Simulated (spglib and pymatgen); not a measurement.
Space group Fm-3m (No. 225); a = 9.127 Å, b = 9.127 Å, c = 9.127 Å, α = 90.00°, β = 90.00°, γ = 90.00°

```
atom  site  symmetry       x       y       z
----  ----  --------  ------  ------  ------
Rb      8c      -43m  0.2500  0.2500  0.2500
Na      4b      m-3m  0.5000  0.5000  0.5000
Pb      4a      m-3m  0.0000  0.0000  0.0000
F      24e      4m.m  0.0000  0.0000  0.2477
```

Problem. What layers does a cut along (211) meet, and what is the surface unit cell?

Solution. Surface mesh 6.454 Å × 15.809 Å, angle 90.0°, area 102.03 Å². The stacking repeats (up to a lateral shift) every 1.863 Å. Layers (atoms within 0.1 Å grouped), per mesh:

```csv
layer,height (Å),atoms,gap to next (Å)
1,0.01,F4,0.93
2,0.94,F2 Pb Na Rb2,0.93
```

Structure: Materials Project mp-989569, relaxed with DFT. Worked out with spglib and pymatgen to 0.01 Å.
